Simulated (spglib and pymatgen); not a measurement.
Simulated powder pattern, Fe Kα, λ = 1.93735 Å (kinematic, ideal powder, no thermal factors, no anomalous dispersion; the 14 strongest lines at most, above 1 %, up to 2θ = 90°):

```csv
2θ (°),I/Imax (%)
16.08,5.8
23.83,13
28.04,6.3
32.48,23
35.37,25
37.12,100
45.72,3.7
47.15,5.4
48.78,16
57.95,19
64.64,21
69.75,23
70.85,16
79.07,4.1
```

**Question.** Pick the candidate that matches the pattern.
A. CaEu3, P6₃/mmc (No. 194), a = b = 7.9983 Å, c = 6.3777 Å, α = β = 90.00°, γ = 120.00°
B. Eu3Sn, P6₃/mmc (No. 194), a = b = 7.2633 Å, c = 5.7176 Å, α = β = 90.00°, γ = 120.00°
C. CaMg2, R-3m, hexagonal axes (No. 166), a = b = 6.1324 Å, c = 15.7056 Å, α = β = 90.00°, γ = 120.00°
D. Ca3Mg, Pm-3m (No. 221), a = b = c = 5.2888 Å, α = β = γ = 90.00°

**Answer.** A, CaEu3, P6₃/mmc (No. 194), a = b = 7.9983 Å, c = 6.3777 Å, α = β = 90.00°, γ = 120.00°

Other candidates: CaMg2, DFT-relaxed, Materials Project mp-1039529; Ca3Mg, DFT-relaxed, Materials Project mp-1094857; Eu3Sn, DFT-relaxed, Materials Project mp-867368.

Structure: Materials Project mp-1183604, relaxed with DFT. By spglib and pymatgen, symprec 0.01 Å.
